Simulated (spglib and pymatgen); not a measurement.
```cif
data_C4H16Mg2N4O8S4
_chemical_formula_sum 'Mg2 H16 C4 S4 N4 O8'
_space_group_name_H-M_alt 'P21/c'
_space_group_IT_number 14
_space_group_name_Hall '-P 2ybc'
_cell_length_a 7.97918
_cell_length_b 9.09245
_cell_length_c 7.59297
_cell_angle_alpha 90.000
_cell_angle_beta 115.309
_cell_angle_gamma 90.000
loop_
_atom_site_label
_atom_site_type_symbol
_atom_site_symmetry_multiplicity
_atom_site_Wyckoff_symbol
_atom_site_fract_x
_atom_site_fract_y
_atom_site_fract_z
_atom_site_occupancy
Mg1 Mg 2 a 0.00000 0.00000 0.00000 1
H1 H 4 e 0.24620 0.44240 0.34460 1
H2 H 4 e 0.20850 0.03750 0.39250 1
H3 H 4 e 0.32520 0.12050 0.05490 1
H4 H 4 e 0.12410 0.19420 0.32000 1
C1 C 4 e 0.26900 0.70920 0.14080 1
S1 S 4 e 0.60350 0.06060 0.31080 1
N1 N 4 e 0.17640 0.81610 0.10280 1
O1 O 4 e 0.20820 0.38620 0.43410 1
O2 O 4 e 0.11520 0.09040 0.27960 1
```

Question: Decompose the zone-centre vibrations into irreducible representations and say which are IR or Raman active.

Answer: Point group 2/m, 38 atoms in the primitive cell, 114 modes. Γ = 27Ag + 27Bg + 30Au + 30Bu. Acoustic: Au + 2Bu. IR active: 29Au + 28Bu. Raman active: 27Ag + 27Bg. Silent: none. (Labels as in phonopy's character tables, standard setting.)

The structure is the DFT-relaxed one (GGA, GGA+U or r2SCAN) of Materials Project entry mp-556025. (spglib and pymatgen; tolerance 0.01 Å.)
